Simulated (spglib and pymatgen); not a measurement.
Ba2PrBiO6 structure problem

Ba2PrBiO6: monoclinic, a = 10.8340 Å, b = 6.2712 Å, c = 6.3107 Å, α = 90.00°, β = 125.24°, γ = 90.00°.

Q: Compute d for (0 1 -1) and (1 -2 3) and their interplanar angle.

A: d(0 1 -1) = 3.982 Å, d(1 -2 3) = 1.375 Å, angle between normals 165.0°; both lie in the zone [1 -1 -1].

Q: Give the spacings of the planes (3 3 -1) and (0 3 -1) and the angle between them.

A: d(3 3 -1) = 1.809 Å, d(0 3 -1) = 1.937 Å, angle between normals 36.8°; both lie in the zone [013].

Q: Give the spacings of the planes (1 0 -1) and (221) and the angle between them.

A: d(1 0 -1) = 6.311 Å, d(221) = 2.037 Å, angle between normals 108.6°; both lie in the zone [2 -3 2].

The structure is the DFT-relaxed one (GGA, GGA+U or r2SCAN) of Materials Project entry mp-1214573. Analysis: spglib and pymatgen, 0.01 Å.
